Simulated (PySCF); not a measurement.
Gas-phase reaction: 3 Si2H5 + 2 SiCl4 → 3 SiCl + 5 SiH3Cl

Energies from PySCF, thermal terms from the rigid-rotor harmonic-oscillator model, ideal gas at 1 bar. † marks an energy on the PBE0/def2-TZVP geometry and frequencies; other levels use their own. MP2 freezes the core. 6-31G* has spherical d functions here. Open shells (unrestricted): Si2H5 (multiplicity 2), SiCl (multiplicity 2, electronic degeneracy 4); the rest are closed-shell singlets. Spin-orbit splitting is ignored; it lowers the true energy and changes the entropy of SiCl. B3LYP is the form with VWN-RPA correlation. Si2H5: computed as isolated molecules; such fragments, hydroxides, amides, oligomers or adducts are transient or little studied in the gas. MP2 isn't extrapolated to the basis-set limit; its ΔH°(298 K) is 420.1 kJ in def2-SVP and 423.9 kJ in def2-TZVPP. The harmonic model lacks anharmonicity and excited electronic states, which grow with temperature; levels with a mode under 35 cm⁻¹ are left out. Internal rotation in Si2H5 is treated as a harmonic vibration of one conformer, which makes the entropy rough.

ΔH° and ΔS° at 298 K: B3LYP/def2-TZVP† 315 kJ, 430 J/K; BLYP/def2-TZVP† 278 kJ, 430 J/K; HF/6-31G* 253 kJ, 445 J/K; HF/def2-TZVP† 277 kJ, 430 J/K; MP2/def2-SVP† 420 kJ, 430 J/K.

Question: With the heat capacities included, give log10 K (1 bar) at 1000, 1200, 1600, 1800, 2500 K from B3LYP/def2-TZVP†, BLYP/def2-TZVP†, HF/6-31G*, HF/def2-TZVP†, MP2/def2-SVP†.

Answer: 
```csv
T (K),B3LYP/def2-TZVP†,BLYP/def2-TZVP†,HF/6-31G*,HF/def2-TZVP†,MP2/def2-SVP†
1000,4.7,6.6,8.8,6.6,-0.8
1200,7.1,8.7,10.6,8.7,2.5
1600,10.0,11.2,12.8,11.2,6.6
1800,10.9,12.0,13.5,12.0,7.8
2500,12.8,13.6,14.9,13.6,10.6
```
